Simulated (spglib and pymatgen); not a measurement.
ErMg₂: cubic, a = 8.4545 Å, b = 8.4545 Å, c = 8.4545 Å, α = 90.00°, β = 90.00°, γ = 90.00°.

Q: Give the spacings of the planes (2 1 -1) and (-2 3 2) and the angle between them.

A: d(2 1 -1) = 3.452 Å, d(-2 3 2) = 2.051 Å, angle between normals 107.3°; both lie in the zone [5 -2 8].

Q: Give the spacings of the planes (201) and (023) and the angle between them.

A: d(201) = 3.781 Å, d(023) = 2.345 Å, angle between normals 68.2°; both lie in the zone [-1 -3 2].

Q: Compute d for (0 2 -1) and (-1 2 2) and their interplanar angle.

A: d(0 2 -1) = 3.781 Å, d(-1 2 2) = 2.818 Å, angle between normals 72.7°; both lie in the zone [612].

The structure is the DFT-relaxed one (GGA, GGA+U or r2SCAN) of Materials Project entry mp-1184269. By spglib and pymatgen, symprec 0.01 Å.
